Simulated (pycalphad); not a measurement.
An equivalent pycalphad script:

```python
from pycalphad import Database, equilibrium, calculate, variables as v
import numpy as np
db = Database('COST507.tdb')
comps = ['ZN', 'SN', 'VA']
phases = ['BCT_A5', 'HCP_ZN', 'LIQUID']
eq = equilibrium(db, comps, phases, {v.X('SN'): 0.511, v.T: np.arange(900, 299, -20), v.P: 101325, v.N: 1}, output=['HM', 'SM'])
```

CALPHAD calculation (pycalphad, COST 507 light-alloy database (1999)), 1 atm. These are 1990s assessments: newer ones move some temperatures and phases. Amounts are mole fractions of atoms.

Results at three of the temperatures:

```
T = 880.00 K, P = 101325 Pa, N = 1 mol of atoms
G = -58783 J/mol, H = 26741 J/mol, S = 97.19 J/(mol K)  (SER reference)
chemical potentials (J/mol): Zn -52148, Sn -65132
phase             fraction      x(Zn)      x(Sn)
LIQUID              1.0000     0.4890     0.5110
```

```
T = 800.00 K, P = 101325 Pa, N = 1 mol of atoms
G = -51112 J/mol, H = 24525 J/mol, S = 94.55 J/(mol K)  (SER reference)
chemical potentials (J/mol): Zn -44931, Sn -57026
phase             fraction      x(Zn)      x(Sn)
LIQUID              1.0000     0.4890     0.5110
```

```
T = 580.00 K, P = 101325 Pa, N = 1 mol of atoms
G = -31282 J/mol, H = 16473 J/mol, S = 82.34 J/(mol K)  (SER reference)
chemical potentials (J/mol): Zn -26874, Sn -35499
phase             fraction      x(Zn)      x(Sn)
LIQUID              0.8425     0.3938     0.6062
HCP_ZN              0.1575     0.9984     0.0016
```

Changes of the phase set, refined by bisection:

```tsv
T (K)	phases above	phases below
605.4	liquid	hcp (Zn) + liquid
471.7	hcp (Zn) + liquid	bct (Sn) + hcp (Zn)
```

HCP_ZN is hcp (Zn).
